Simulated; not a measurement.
Dissociation curve of Mo(Cp)2(H)2, C10H12Mo, singlet. The Mo1–H23 bond (Mo1 also carries C, C, C, C, C, C, C, C, C, C, H; H23 carries nothing else) is stretched with both fragments frozen at the PBE0/def2-SVP, def2 effective core potentials past Kr optimised geometry.

RKS-PBE = restricted PBE/def2-SVP, def2 effective core potentials past Kr run with an electronic-structure code; RKS-PBE0 = restricted PBE0/def2-SVP, def2 effective core potentials past Kr; UKS-PBE0 = unnamed code with unrestricted PBE0/def2-SVP, def2 effective core potentials past Kr.

Energies are in kJ/mol, each relative to the lowest point of its own curve near equilibrium.

```csv
R / Å,RKS-PBE,RKS-PBE0,UKS-PBE0
1.38,98.8,92.6,92.6
1.48,39.0,34.8,34.8
1.59,7.6,5.7,5.7
1.64,[?],0.9,0.9
1.68,0.0,0.0,0.0
1.71,0.1,0.7,0.7
1.78,[?],6.3,6.3
1.89,18.6,23.2,23.2
2.01,41.5,48.8,48.8
2.24,[?],106.1,106.1
2.44,139.7,156.4,156.4
2.74,201.0,224.1,220.4
3.09,258.1,288.1,260.3
3.55,311.9,350.5,282.0
4.12,[?],402.8,[?]
4.81,[?],442.2,291.2
```

### Question
Fill in the missing entries.

### Answer

- 1.64, RKS-PBE: 1.8
- 1.78, RKS-PBE: 4.1
- 2.24, RKS-PBE: 93.7
- 4.12, RKS-PBE: 354.2
- 4.12, UKS-PBE0: 289.4
- 4.81, RKS-PBE: 383.2

The restricted form behind RKS-PBE, RKS-PBE0 keeps the bonding electrons paired and can't separate into open-shell fragments. The unrestricted determinant behind UKS-PBE0 is spin-contaminated at 2.74 to 4.81 Å (<S²> up to 1.0, against 0.00 for a pure singlet).
